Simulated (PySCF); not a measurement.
Gas-phase reaction: 3 SiF₂ + O₃ → 3 SiOF₂

Method: PySCF energies plus ideal-gas RRHO corrections (1 bar). † marks an energy on the PBE0/def2-TZVP geometry and frequencies; other levels use their own. CCSD(T) freezes the core. 6-31G* has spherical d functions here. All species are closed-shell singlets. SiOF₂: computed as isolated molecules; such fragments, hydroxides, amides, oligomers or adducts are transient or little studied in the gas. CCSD(T) isn't extrapolated to the basis-set limit; its ΔH°(298 K) is -828.7 kJ in def2-SVP and -952.2 kJ in def2-TZVPP. The harmonic model lacks anharmonicity and excited electronic states, which grow with temperature; levels with a mode under 35 cm⁻¹ are left out. Strong static correlation: O₃. Warning, large T1 diagnostic: O₃ (CCSD(T)/def2-SVP†).

ΔH° and ΔS° at 298 K: CCSD(T)/def2-SVP† -829 kJ, -177 J/K; HF/6-31G* -1007 kJ, -180 J/K; HF/def2-TZVP† -1090 kJ, -177 J/K; PBE/def2-TZVP† -850 kJ, -177 J/K; PBE0/def2-SVP† -833 kJ, -177 J/K; ωB97X-V/def2-TZVP† -947 kJ, -177 J/K.

Q: With the heat capacities included, give log10 K (1 bar) at 600, 800, 1400, 1600, 2000 K from CCSD(T)/def2-SVP†, HF/6-31G*, HF/def2-TZVP†, PBE/def2-TZVP†, PBE0/def2-SVP†, ωB97X-V/def2-TZVP†.

A: 
| T (K) | CCSD(T)/def2-SVP† | HF/6-31G* | HF/def2-TZVP† | PBE/def2-TZVP† | PBE0/def2-SVP† | ωB97X-V/def2-TZVP† |
|---|---|---|---|---|---|---|
| 600 | 63.0 | 78.3 | 85.7 | 64.8 | 63.3 | 73.3 |
| 800 | 45.0 | 56.5 | 62.1 | 46.3 | 45.2 | 52.7 |
| 1400 | 22.0 | 28.5 | 31.8 | 22.8 | 22.1 | 26.4 |
| 1600 | 18.2 | 23.8 | 26.7 | 18.9 | 18.3 | 22.0 |
| 2000 | 12.9 | 17.4 | 19.7 | 13.4 | 13.0 | 16.0 |
